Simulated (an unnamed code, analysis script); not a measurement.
**MnPd: magnetic anisotropy by several levels**

Which way do the moments of MnPd point, and how firm is the answer?

Method: PBE, PAW set soft_2, in the unnamed code.

**1. Starting point**

It takes space group P4/mmm (No. 123, tetragonal). The conventional cell has a = 2.877 Å, b = 2.877 Å, c = 3.585 Å, α = 90.00°, β = 90.00°, γ = 90.00°. Nearest to Mn lie 8 Pd at 2.71 Å and 4 Mn at 2.88 Å. Pd has 8 Mn at 2.71 Å and 4 Pd at 2.88 Å nearest. Farther neighbours are not listed.

**2. Collinear start 1: ferro +**

The order that a run ends on hangs on its start, so several orders are typed, some in doubled cells, and the lowest is carried on. The program's own search can turn an unstable start over.

The input, input.yaml:

```yaml
crystal:
  lattice:
    - [2.877, 0.0, 0.0]
    - [0.0, 2.877, 0.0]
    - [0.0, 0.0, 3.585]
  atoms:
    - { symbol: Mn, position: [0.0, 0.0, 0.0], spin: 3.5 }
    - { symbol: Pd, position: [0.5, 0.5, 0.5] }
magnetization:
  spin_polarized: true
kpoints:
  mp_grid: { grid: [10, 10, 8] }
hamiltonian:
  xc: pbe
scf:
  occupations: { method: fermi_dirac, width: 0.05 }
  max_iter: 120
  convergence: { dr2_threshold: 1.0e-08 }
output:
  write_density: true
  write_potential: true
  elf: true
  volumetric_format: npy
```

Command:

```
> dft run input.yaml --threads 1 --pin off --max-ram 2560MiB --backend cpu --events-out ev --progress --plain --runs-dir out
```

Numbers of over 12 decimals in the logs are rounded to 6 here.

The program printed:

```text
Engine: dft, aarch64-unknown-linux-gnu
Pseudopotentials: kind: paw
Pseudopotential: Mn, paw, valence charge 15, recommended cutoff 420 eV (normal), Mn.paw
Pseudopotential: Pd, paw, valence charge 18, recommended cutoff 420 eV (normal), Pd.paw
Functional definition: PBE
  parameter kappa = 0.804
  parameter beta = 0.066725
  exchange = pbe_x(kappa = kappa, mu = beta*pi^2/3)
  correlation = pbe_c(beta = beta)
Crystal: 2 atoms, lattice volume = 29.674 Å³
Basis set: ecut = 420 eV, 575 PW (Γ)
Bands: 23, of which v1, the nominal top of the filled ones, is band 17 counted from 1 (16 counted from 0)
Symmetry: 16 space group operations
Space group: P4/mmm (ITA 123), of the structure as read, at distance tolerance 3.1e-5 Å
Magnetic group: BNS 123.339 (UNI 999), of the structure as read, at distance tolerance 3.1e-5 Å
k-points: 105 of 800
Non-local potential: Mn, projectors of the file, l = 0: 3, l = 1: 2, l = 2: 3, l = 3: 1
Non-local potential: Pd, projectors of the file, l = 0: 2, l = 1: 2, l = 2: 2, l = 3: 1
PAW form: soft (Blöchl's): semilocal exchange-correlation on the pseudo side does not see the compensation charge
PAW one-centre angular grid: Mn, 590 points (default); XC on 64 Gauss nodes
PAW one-centre angular grid: Pd, 590 points (default); XC on 64 Gauss nodes
Initial density: superposition of atomic densities (chi_scale 0.1, normalization cell)
Starting moments: Σ|m| = 3.5 μB on 1 of 2 sites
Initial wavefunctions: pseudopotential atomic-orbital guess
Functional: x = pbe(κ = 0.804, μ = 0.219515), c = pbe(β = 0.066725)
SCF iter   1: F=—  HF=-10873.758680 eV  |F-HF|=—  |Δ(HF+E_count)|=         —  Δρ=1.26e-1 (↑1.06e-1 ↓1.26e-1)  dr2=2.35e1  dr2_m=6.67e-2  M=3.404 μB ∫|m|=3.476 μB  β_m=0.30  ethr=3.10e-3  ⟨swp⟩=5.0  Hψ=18304  notcnv=0
Mixer restart at iter 1: flushing history
preconditioner: auto → none  [metal: Δε(μ)=0.005 eV  Ē_g=8.133 eV  σ=0.050 eV  W_gap=0.03  n_scr=6 (ndim 8)  ℏωp=28.1 eV  f_vac=0.000  D(μ)=3.43/eV (n_scr^D=40)  sad-step TF]
SCF iter   2: F=—  HF=-10872.232420 eV  |F-HF|=—  |Δ(HF+E_count)|=    1.53e0  Δρ=6.10e-2 (↑4.33e-2 ↓6.10e-2)  dr2=2.24e0  dr2_m=4.25e-1  M=4.184 μB ∫|m|=4.231 μB  β_m=0.36  ethr=3.10e-3  ⟨swp⟩=2.9  Hψ=10975  notcnv=0  defer=155
SCF iter   3: F=—  HF=-10872.008192 eV  |F-HF|=—  |Δ(HF+E_count)|=   2.24e-1  Δρ=3.50e-2 (↑3.50e-2 ↓2.98e-2)  dr2=1.00e-1  dr2_m=2.45e-1  M=4.302 μB ∫|m|=4.366 μB  β_m=0.58  ethr=3.10e-3  ⟨swp⟩=2.2  Hψ=8095  notcnv=0  defer=200
SCF iter   4: F=—  HF=-10872.058908 eV  |F-HF|=—  |Δ(HF+E_count)|=         —  Δρ=1.81e-2 (↑1.76e-2 ↓1.81e-2)  dr2=3.01e-1  dr2_m=6.77e-3  M=4.305 μB ∫|m|=4.386 μB  β_m=0.58  ethr=3.03e-4  ⟨swp⟩=3.0  Hψ=10627  notcnv=0  defer=228
Mixer restart at iter 4: flushing history
SCF iter   5: F=—  HF=-10872.115736 eV  |F-HF|=—  |Δ(HF+E_count)|=   5.68e-2  Δρ=3.43e-2 (↑3.43e-2 ↓1.22e-2)  dr2=5.28e-1  dr2_m=4.63e-2  M=4.353 μB ∫|m|=4.450 μB  β_m=0.33  ethr=3.03e-4  ⟨swp⟩=3.3  Hψ=11508  notcnv=0  defer=228
SCF iter   6: F=—  HF=-10872.005072 eV  |F-HF|=—  |Δ(HF+E_count)|=   1.11e-1  Δρ=1.12e-2 (↑1.12e-2 ↓3.31e-3)  dr2=1.84e-2  dr2_m=1.28e-2  M=4.337 μB ∫|m|=4.431 μB  β_m=0.65  ethr=3.03e-4  ⟨swp⟩=2.9  Hψ=10156  notcnv=0  defer=221
SCF iter   7: F=—  HF=-10872.003533 eV  |F-HF|=—  |Δ(HF+E_count)|=   1.54e-3  Δρ=3.89e-3 (↑2.56e-3 ↓3.89e-3)  dr2=1.34e-2  dr2_m=3.00e-4  M=4.330 μB ∫|m|=4.429 μB  β_m=0.55  ethr=5.59e-5  ⟨swp⟩=2.3  Hψ=9038  notcnv=0  defer=222
SCF iter   8: F=—  HF=-10872.000490 eV  |F-HF|=—  |Δ(HF+E_count)|=   3.04e-3  Δρ=4.27e-4 (↑1.85e-4 ↓4.27e-4)  dr2=4.80e-5  dr2_m=1.91e-5  M=4.335 μB ∫|m|=4.436 μB  β_m=0.54  ethr=4.05e-5  ⟨swp⟩=2.0  Hψ=7509  notcnv=0  defer=222
SCF iter   9: F=—  HF=-10872.000491 eV  |F-HF|=—  |Δ(HF+E_count)|=   1.39e-6  Δρ=1.41e-4 (↑1.41e-4 ↓6.36e-5)  dr2=8.15e-6  dr2_m=1.54e-6  M=4.334 μB ∫|m|=4.435 μB  β_m=0.77  ethr=1.45e-7  ⟨swp⟩=2.1  Hψ=8052  notcnv=0  defer=222
SCF iter  10: F=—  HF=-10872.000495 eV  |F-HF|=—  |Δ(HF+E_count)|=   3.23e-6  Δρ=3.73e-5 (↑3.73e-5 ↓2.82e-5)  dr2=9.49e-7  dr2_m=1.52e-7  M=4.334 μB ∫|m|=4.435 μB  β_m=0.70  ethr=2.47e-8  ⟨swp⟩=2.0  Hψ=6573  notcnv=0  defer=222
SCF iter  11: F=—  HF=-10872.000495 eV  |F-HF|=—  |Δ(HF+E_count)|=   4.58e-8  Δρ=2.34e-5 (↑2.34e-5 ↓1.76e-5)  dr2=4.22e-7  dr2_m=4.43e-8  M=4.334 μB ∫|m|=4.435 μB  β_m=0.85  ethr=2.88e-9  ⟨swp⟩=1.2  Hψ=4914  notcnv=0  defer=222
SCF iter  12: F=—  HF=-10872.000495 eV  |F-HF|=—  |Δ(HF+E_count)|=   5.25e-9  Δρ=2.47e-6 (↑1.23e-6 ↓2.47e-6)  dr2=3.61e-9  dr2_m=6.35e-10  M=4.334 μB ∫|m|=4.435 μB  β_m=0.79  ethr=1.28e-9  ⟨swp⟩=2.0  Hψ=5911  notcnv=0  defer=222
SCF iter  13: F=-10872.000495 eV  HF=-10872.000495 eV  |F-HF|=1.98e-9  |Δ(HF+E_count)|=  8.11e-10  Δρ=1.62e-6 (↑6.22e-7 ↓1.62e-6)  dr2=2.17e-9  dr2_m=7.42e-11  M=4.334 μB ∫|m|=4.435 μB  ethr=1.10e-11  ⟨swp⟩=4.6  Hψ=15635  notcnv=0
SCF 1 converged in 13 iterations: F = -10872.000495 eV  dr2 = 2.17e-9
  greatest PAW one-centre occupation: 1.002 electrons in one spin orbital (limit 2), on the Mn atom at site 0 (counted from 0), in its partial waves of l = 1
SCF converged after 13 iterations
Magnetization: 4.3343 μB (18.6672 up, 14.3328 down)
Absolute magnetization: 4.4357 μB (∫|ρ↑−ρ↓|, with the PAW one-centre terms)
Spin contamination: 0.0919 ħ² per cell (⟨S²⟩ above its minimum at these occupations)
Per-site moments (μB) at R_I (Å): [(3.874847, 1.118447), (0.358648, 1.118447)]
Free energy (F): -10872.000495 eV
Harris-Foulkes:  -10872.000495 eV  (|F-HF|=1.98e-9)
Internal energy: -10871.993985 eV  (E = F + TS)
E sigma→0 (E₀):  -10871.997240 eV
Entropy (-TS):   -0.006510 eV (-3.255 meV/atom)
Fermi energy:    17.460259 eV
--- Per-component energies (eV) ---
  E_band       = -391.209737
  E_kinetic    = 814.391178
  E_local      = -3694.804779  (includes V_loc(G=0)·N_el)
  E_nonlocal   = 464.713150
  E_hartree    = 1506.923061
  E_xc         = -281.276555
  E_vxc        = -355.648495  (∫ρ·V_xc dr)
  E_paw        = -5054.051910  (= ΣΔE_a)
  E_vpaw       = -633.707766  (= ΣTr[D̂ρ^β])
  E_aug_tail   = 0.000195  (compensation charges beyond the density's cutoff)
  E_ewald      = -4627.888324
  E_smearing   = -0.006510  (= −TS)
  E_closure    = 0.000000  (closes the sum)
  Σ components = -10872.000495   (vs F -10872.000495, Δ=0.00e0)
--- Band table (eV; the first three rows and the last of 210) ---
  k-point 0 ↑: bands = [... 13 lower, 14.9307, 15.1721, 15.9394, 16.5818, 16.8535, 16.8535, 21.2250, 27.7268, ... 2 higher]
  k-point 1 ↑: bands = [... 13 lower, 14.8225, 15.2216, 15.8792, 16.5239, 16.6850, 16.6850, 20.2131, 28.1307, ... 2 higher]
  k-point 2 ↑: bands = [... 13 lower, 14.5293, 15.3639, 15.7161, 16.2611, 16.2611, 16.3614, 18.3034, 29.2508, ... 2 higher]
  k-point 104 ↓: bands = [... 13 lower, 16.9262, 16.9262, 16.9630, 19.6658, 20.4303, 25.5896, 25.5896, 25.6021, ... 2 higher]
```

It took 13 s on 1 thread of Arm Neoverse V1, shared host; peak memory 0.4 GiB.

The column dr2 measures how far the density is from self-consistency, as an energy; F and HF (Harris–Foulkes) agree once it is small.

It ends ferromagnetic, with 3.87 μB on the largest site.

**3. Collinear start 2: antiferro q=(0,1/2,0) +-**

The density is converged from the given moments; the state reached depends on that start.

input.yaml, the sections that differ from step 2:

```yaml
crystal:
  lattice:
    - [2.877, 0.0, 0.0]
    - [0.0, 5.754, 0.0]
    - [0.0, 0.0, 3.585]
  atoms:
    - { symbol: Mn, position: [0.0, 0.0, 0.0], spin: 3.5 }
    - { symbol: Mn, position: [0.0, 0.5, 0.0], spin: -3.5 }
    - { symbol: Pd, position: [0.5, 0.25, 0.5] }
    - { symbol: Pd, position: [0.5, 0.75, 0.5] }
kpoints:
  mp_grid: { grid: [10, 5, 8] }
# magnetization, hamiltonian, scf: as in step 2
# output: removed
```

The program printed:

```text
[...]
Crystal: 4 atoms, lattice volume = 59.347 Å³
Basis set: ecut = 420 eV, 1157 PW (Γ)
Bands: 44, of which v1, the nominal top of the filled ones, is band 33 counted from 1 (32 counted from 0)
Symmetry: 8 space group operations
[...]
k-points: 90 of 400
[...]
Starting moments: Σ|m| = 7 μB on 2 of 4 sites
[...]
Absolute magnetization: 8.2458 μB (∫|ρ↑−ρ↓|, with the PAW one-centre terms)
[...]
Per-site moments (μB) at R_I (Å): [(3.838089, 1.118447), (-3.838089, 1.118447), (3.464887806742604e-17, 1.118447), (-2.251326878199287e-17, 1.118447)]
Free energy (F): -21744.251022 eV
[...]
Internal energy: -21744.236004 eV  (E = F + TS)
E sigma→0 (E₀):  -21744.243513 eV
Entropy (-TS):   -0.015018 eV (-3.754 meV/atom)
Fermi energy:    17.405607 eV
[...]
[key lines of the parts left out:]
SCF converged after 13 iterations
Magnetization: 0.0000 μB (33.0000 up, 33.0000 down)
```

Run time: 22 s. Hardware: 1 thread; peak memory 0.59 GiB.

It ends antiferromagnetic, with 3.84 μB on the largest site.

**4. Collinear start 3: antiferro q=(0,0,1/2) +-**

A self-consistent run from these starting moments shows which magnetic state they lead to.

This run holds the same structure in another cell (b 5.754 → 2.877 Å, c 3.585 → 7.170 Å).

input.yaml, the sections that differ from step 3:

```yaml
crystal:
  lattice:
    - [2.877, 0.0, 0.0]
    - [0.0, 2.877, 0.0]
    - [0.0, 0.0, 7.17]
  atoms:
    - { symbol: Mn, position: [0.0, 0.0, 0.0], spin: 3.5 }
    - { symbol: Mn, position: [0.0, 0.0, 0.5], spin: -3.5 }
    - { symbol: Pd, position: [0.5, 0.5, 0.25] }
    - { symbol: Pd, position: [0.5, 0.5, 0.75] }
kpoints:
  mp_grid: { grid: [10, 10, 4] }
# magnetization, hamiltonian, scf: as in step 3
```

The program printed:

```text
[...]
Crystal: 4 atoms, lattice volume = 59.347 Å³
Basis set: ecut = 420 eV, 1155 PW (Γ)
Bands: 44, of which v1, the nominal top of the filled ones, is band 33 counted from 1 (32 counted from 0)
Symmetry: 16 space group operations
[...]
k-points: 63 of 400
[...]
Starting moments: Σ|m| = 7 μB on 2 of 4 sites
[...]
Absolute magnetization: 8.3500 μB (∫|ρ↑−ρ↓|, with the PAW one-centre terms)
[...]
Per-site moments (μB) at R_I (Å): [(3.875358, 1.118447), (-3.875358, 1.118447), (-5.261857843717311e-17, 1.118447), (7.778398645967723e-17, 1.118447)]
Free energy (F): -21743.965583 eV
[...]
Internal energy: -21743.943201 eV  (E = F + TS)
E sigma→0 (E₀):  -21743.954392 eV
Entropy (-TS):   -0.022382 eV (-5.596 meV/atom)
Fermi energy:    17.529286 eV
[...]
[key lines of the parts left out:]
SCF converged after 12 iterations
Magnetization: 0.0000 μB (33.0000 up, 33.0000 down)
```

The job ended after 16 s (1 thread; peak memory 0.51 GiB).

It ends antiferromagnetic, with 3.88 μB on the largest site.

**5. Collinear start 4: antiferro q=(1/2,1/2,1/2) +-**

This run holds the same structure in another cell (a 2.877 → 5.754 Å, b 2.877 → 4.069 Å, c 7.170 → 4.597 Å, α 90.0 → 63.7°, β 90.0 → 51.3°, γ 90.0 → 45.0°).

input.yaml, the sections that differ from step 4:

```yaml
crystal:
  lattice:
    - [5.754, 0.0, 0.0]
    - [2.877, 2.877, 0.0]
    - [2.877, 0.0, 3.585]
  atoms:
    - { symbol: Mn, position: [0.0, 0.0, 0.0], spin: 3.5 }
    - { symbol: Mn, position: [0.5, 0.0, 0.0], spin: -3.5 }
    - { symbol: Pd, position: [0.75, 0.5, 0.5] }
    - { symbol: Pd, position: [0.25, 0.5, 0.5] }
kpoints:
  mp_grid: { grid: [9, 9, 9] }
# magnetization, hamiltonian, scf: as in step 4
```

The program printed:

```text
[...]
Crystal: 4 atoms, lattice volume = 59.347 Å³
Basis set: ecut = 420 eV, 1175 PW (Γ)
Bands: 44, of which v1, the nominal top of the filled ones, is band 33 counted from 1 (32 counted from 0)
Symmetry: 16 space group operations
[...]
k-points: 75 of 729
[...]
Starting moments: Σ|m| = 7 μB on 2 of 4 sites
[...]
Absolute magnetization: 8.1300 μB (∫|ρ↑−ρ↓|, with the PAW one-centre terms)
[...]
Per-site moments (μB) at R_I (Å): [(3.822684, 1.118447), (-3.822684, 1.118447), (-1.113642089615327e-16, 1.118447), (1.1136420896153254e-16, 1.118447)]
Free energy (F): -21744.352979 eV
[...]
Internal energy: -21744.342299 eV  (E = F + TS)
E sigma→0 (E₀):  -21744.347639 eV
Entropy (-TS):   -0.010680 eV (-2.670 meV/atom)
Fermi energy:    17.407490 eV
[...]
[key lines of the parts left out:]
SCF converged after 13 iterations
Magnetization: 0.0000 μB (33.0000 up, 33.0000 down)
```

Wall time 19 s (1 thread); peak memory 0.56 GiB.

It ends antiferromagnetic, with 3.82 μB on the largest site.

**6. Which start is lowest**

| typed order | atoms | final state | energy (meV/atom) | largest moment (μB) |
| --- | --- | --- | --- | --- |
| ferro + | 2 | ferromagnetic | 88.00 | 3.87 |
| antiferro q=(0,1/2,0) +- | 4 | antiferromagnetic | 25.49 | 3.84 |
| antiferro q=(0,0,1/2) +- | 4 | antiferromagnetic | 96.85 | 3.88 |
| antiferro q=(1/2,1/2,1/2) +- | 4 | antiferromagnetic | 0.00 | 3.82 |

The session goes on from the lowest state with moments found, typed antiferro q=(1/2,1/2,1/2) +-.

Spin moment in the atom's sphere by atom:

| atom | spin moment in the atom's sphere (μB) |
| --- | --- |
| Mn1 | 3.82 |
| Mn2 | -3.82 |
| Pd3 | 0.00 |
| Pd4 | 0.00 |

Tables count atoms from 1; parts of the log count from 0.

**7. Mesh refined**

Levels at the Fermi energy are partly filled, so moments and energy differences can hang on the k-mesh, and the state is solved again on a denser one.

input.yaml, the sections that differ from step 5:

```yaml
crystal:
  lattice:
    - [5.754, 0.0, 0.0]
    - [2.877, 2.877, 0.0]
    - [2.877, 0.0, 3.585]
  atoms:
    - { symbol: Mn, position: [0.0, 0.0, 0.0], spin: 3.82 }
    - { symbol: Mn, position: [0.5, 0.0, 0.0], spin: -3.82 }
    - { symbol: Pd, position: [0.75, 0.5, 0.5] }
    - { symbol: Pd, position: [0.25, 0.5, 0.5] }
kpoints:
  mp_grid: { grid: [13, 13, 13] }
basis:
  ecutwfc: 420.0
checkpoint:
  read: start
  write: ck
  compress: false
  write_wavefunctions: false
  write_every: 100000
# magnetization, hamiltonian, scf: as in step 5
```

Command:

```
> dft run input.yaml --threads 2 --pin off --max-ram 5120MiB --backend cpu --events-out ev --progress --plain --runs-dir out
```

The program printed:

```text
[...]
Absolute magnetization: 8.1310 μB (∫|ρ↑−ρ↓|, with the PAW one-centre terms)
[...]
Per-site moments (μB) at R_I (Å): [(3.823393, 1.118447), (-3.823394, 1.118447), (2.3843730656975335e-7, 1.118447), (2.3843730660186893e-7, 1.118447)]
Free energy (F): -21744.351348 eV
[...]
Internal energy: -21744.338416 eV  (E = F + TS)
E sigma→0 (E₀):  -21744.344882 eV
Entropy (-TS):   -0.012932 eV (-3.233 meV/atom)
Fermi energy:    17.410225 eV
[...]
[key lines of the parts left out:]
SCF converged after 6 iterations
Magnetization: -0.0000 μB (33.0000 up, 33.0000 down)
```

It took 21 s on 2 threads; peak memory 0.9 GiB; 41 s of CPU time.

Spin moment in the atom's sphere by atom:

| atom | spin moment in the atom's sphere (μB) |
| --- | --- |
| Mn1 | 3.82 |
| Mn2 | -3.82 |
| Pd3 | 0.00 |
| Pd4 | 0.00 |

The run ends antiferromagnetic, with a net moment of 0 μB a cell.

The folder named start holds the saved collinear state.

**8. Moments along [001], mesh 10×10×10**

Spin–orbit coupling ties the moments to the lattice. One self-consistent run is made for each direction, alike in all else, and the energies are subtracted.

input.yaml, the sections that differ from step 7:

```yaml
crystal:
  lattice:
    - [5.754, 0.0, 0.0]
    - [2.877, 2.877, 0.0]
    - [2.877, 0.0, 3.585]
  atoms:
    - { symbol: Mn, position: [0.0, 0.0, 0.0], spin: 3.82, spin_axis: [0.0, 0.0, 1.0] }
    - { symbol: Mn, position: [0.5, 0.0, 0.0], spin: 3.82, spin_axis: [0.0, 0.0, -1.0] }
    - { symbol: Pd, position: [0.75, 0.5, 0.5] }
    - { symbol: Pd, position: [0.25, 0.5, 0.5] }
kpoints:
  mp_grid: { grid: [10, 10, 10] }
magnetization:
  noncollinear: true
  spin_orbit: true
output:
  hubbard: { sites: [{ species: Mn, l: d }, { species: Pd, l: d }] }
# hamiltonian, scf, basis, checkpoint: as in step 7
```

Command:

```
> dft run input.yaml --threads 1 --pin off --max-ram 2560MiB --backend cpu --events-out ev --progress --plain --runs-dir out
```

The program printed:

```text
Warning: checkpoint.read: spin treatment differs: saved collinear, current noncollinear; the saved charge density seeds this run and the saved magnetisation is carried along the axis that this deck's starting moments share; the saved density holds an absolute magnetisation of 8.1e0 μB; saved orbitals and DFT+U occupations are not carried; the saved PAW projector densities are carried along that axis
[...]
Crystal: 4 atoms, lattice volume = 59.347 Å³
Basis set: ecut = 420 eV, 1175 PW (Γ)
Bands: 80, of which v1, the nominal top of the filled ones, is band 66 counted from 1 (65 counted from 0)
Symmetry: 16 space group operations + 16 with time reversal
[...]
k-points: 102 of 1000
Projection manifold: j_resolved (fully-relativistic pseudo-atomic orbitals)
[...]
SCF iter   1: F=—  HF=-21748.783717 eV  |F-HF|=—  |Δ(HF+E_count)|=         —  Δρ=2.59e-3  dr2=1.62e-3  dr2_m=1.29e-4  ethr=3.61e-6  |M|=9.00e-16 ∫|m|=8.09e0 μB  |m|>n=0.0e0 m-floor=0.0e0 τ_xc=0.0e0 mc-row=0.0e0  β_m=0.30  ⟨swp⟩=2.2  Hψ=56188  notcnv=0
[...]
spin=Noncollinear: Kerker preconditioning applied to the charge; magnetization (m_x, m_y, m_z) channels mix plain (no charge-response kernel on spin).
SCF iter   2: F=—  HF=-21748.783320 eV  |F-HF|=—  |Δ(HF+E_count)|=   3.97e-4  Δρ=1.88e-3  dr2=9.50e-4  dr2_m=7.94e-5  ethr=2.45e-6  |M|=4.83e-16 ∫|m|=8.09e0 μB  |m|>n=0.0e0 m-floor=0.0e0 τ_xc=1.4e-3 mc-row=0.0e0  β_m=0.64  ⟨swp⟩=1.0  Hψ=8160  notcnv=0
[...]
SCF iter   8: F=-21748.783051 eV  HF=-21748.783051 eV  |F-HF|=2.98e-10  |Δ(HF+E_count)|=   3.32e-8  Δρ=2.14e-6  dr2=2.65e-9  dr2_m=1.19e-9  ethr=1.52e-11  |M|=1.47e-15 ∫|m|=8.09e0 μB  |m|>n=0.0e0 m-floor=0.0e0 τ_xc=7.8e-3 mc-row=0.0e0  ⟨swp⟩=1.8  Hψ=22715  notcnv=0
SCF 1 converged in 8 iterations: F = -21748.783051 eV  dr2 = 2.65e-9
[...]
SCF converged after 8 iterations
Magnetization: |M| = 0.0000 μB,  M = (-0.0000, -0.0000, -0.0000) μB
Absolute magnetization: 8.1207 μB (∫|m|, with the PAW one-centre terms)
  site 0: m = (-0.0000, +0.0000, +3.8173) μB, |m| = 3.8173 μB  (R = 1.12 Å)
  site 1: m = (+0.0000, +0.0000, -3.8173) μB, |m| = 3.8173 μB  (R = 1.12 Å)
  site 2: m = (-0.0000, -0.0000, -0.0000) μB, |m| = 0.0000 μB  (R = 1.12 Å)
  site 3: m = (+0.0000, +0.0000, +0.0000) μB, |m| = 0.0000 μB  (R = 1.12 Å)
Free energy (F): -21748.783051 eV
[...]
Internal energy: -21748.768618 eV  (E = F + TS)
E sigma→0 (E₀):  -21748.775835 eV
Entropy (-TS):   -0.014433 eV (-3.608 meV/atom)
Fermi energy:    17.409274 eV
[...]
--- Band table (eV; the first three rows and the last of 102) ---
  k-point 0: bands = [... 62 lower, 16.8116, 16.8116, 18.4367, 18.4367, 18.6621, 18.6621, 18.7157, 18.7157, ... 10 higher]
  k-point 1: bands = [... 62 lower, 16.8113, 16.8113, 18.4659, 18.4659, 18.5817, 18.5817, 18.6396, 18.6396, ... 10 higher]
  k-point 2: bands = [... 62 lower, 16.8102, 16.8102, 18.4026, 18.4026, 18.4095, 18.4095, 18.6006, 18.6006, ... 10 higher]
  k-point 101: bands = [... 62 lower, 16.2871, 16.2871, 16.8249, 16.8249, 17.4259, 17.4259, 18.4460, 18.4460, ... 10 higher]
--- Occupation matrices: 4 shells (Löwdin-built; ε = 2.00e-2, provisional) ---
  Mn0 d_3D: site group D4h (4/mmm)
  Mn0 d_3D spinor Tr n = 5.6359  λ = 0.104 0.131 0.140 0.222 0.231 0.956 0.957 0.957 0.959 0.979  [z2 1.00 (Eg 1.00) E1/2g(1.00) | 2× xy 0.50 (T2g 0.50) E3/2g(1.00) | 2× xz 0.50 (T2g 1.00) E1/2g(0.50) | 5× z2 0.20 (T2g 0.60) E3/2g(0.60)]
  Mn1 d_3D: site group D4h (4/mmm)
[...]
Pd2 d_4D: site group D4h (4/mmm)
  Pd2 d_4D spinor Tr n = 9.4176  λ = 0.931 0.931 0.934 0.934 0.937 0.937 0.949 0.949 0.957 0.957  [10× z2 0.20 (T2g 0.60) E3/2g(0.60)]
  Pd3 d_4D: site group D4h (4/mmm)
[...]
Tr n, λ and their labels are of the run-group-symmetrised matrices; stabiliser: 32 of 64 elements of G0×{1,Θ} (closed), max defect 3.7e-15 at τ = 4.2e-3
```

Elapsed: 2.7 min, on 1 thread; peak memory 1.1 GiB.

It ends antiferromagnetic, with 3.82 μB on the largest site. The orbital moment of Mn no. 1 has a size of 0.017 μB.

Orbital moment of the d or f shell by atom:

| atom | x (μB) | y (μB) | z (μB) | size |
| --- | --- | --- | --- | --- |
| Mn1 | 0.0000 | 0.0000 | 0.0171 | 0.0171 |
| Mn2 | 0.0000 | 0.0000 | -0.0171 | 0.0171 |
| Pd3 | 0.0000 | 0.0000 | 0.0000 | 0.0000 |
| Pd4 | 0.0000 | 0.0000 | 0.0000 | 0.0000 |

[end of part 1 of 2]

[Logs and program files are shortened in this print: banners, set-up blocks, solver, clock and traceback lines can be left out without a mark of their own.]

[Logs are printed without paths, hosts, clocks, repeated set-up lines and the standing remarks that a program may print on its own settings, such as how far it seeks lower states.]

[Hosts, paths, dates, database ids (printed as entryN), source tags and the programs' standing remarks are cut or masked in the printed files.]
